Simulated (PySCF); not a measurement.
Gas-phase reaction: GaF3 + BrF ⇌ GaBr + 2 F2

Energies from PySCF, thermal terms from the rigid-rotor harmonic-oscillator model, ideal gas at 1 bar. † marks an energy on the PBE0/def2-TZVP geometry and frequencies; other levels use their own. MP2 and CCSD(T) freeze the core. 6-31G* has spherical d functions here. All species are closed-shell singlets. B3LYP is the form with VWN-RPA correlation. Br, Ga: all electrons, no relativistic terms. MP2 isn't extrapolated to the basis-set limit; its ΔH°(298 K) is 970.1 kJ in def2-SVP and 994.6 kJ in def2-TZVPP. CCSD(T) isn't extrapolated to the basis-set limit; its ΔH°(298 K) is 901.4 kJ in def2-SVP and 929.6 kJ in def2-TZVPP. The harmonic model lacks anharmonicity and excited electronic states, which grow with temperature; levels with a mode under 35 cm⁻¹ are left out.

```csv
level,"ΔE electronic, kJ","ΔH°(298 K), kJ","ΔS°(298 K), J/K","ΔG°(1400 K), kJ"
B3LYP/def2-TZVP†,890,887,134,706
CCSD(T)/def2-SVP†,904,901,134,720
HF/6-31G*,948,945,138,759
M06-2X/def2-TZVP†,963,960,134,779
MP2/def2-SVP†,973,970,134,789
MP2/def2-TZVPP†,997,995,134,813
PBE/def2-TZVP†,859,856,134,675
PBE0/def2-QZVP†,919,916,134,735
LDA/def2-TZVP†,914,911,134,730
ωB97X-V/def2-TZVP†,930,927,134,746
```
ΔH° is lowest at PBE/def2-TZVP† and highest at MP2/def2-TZVPP†. No reference value is set beside these.
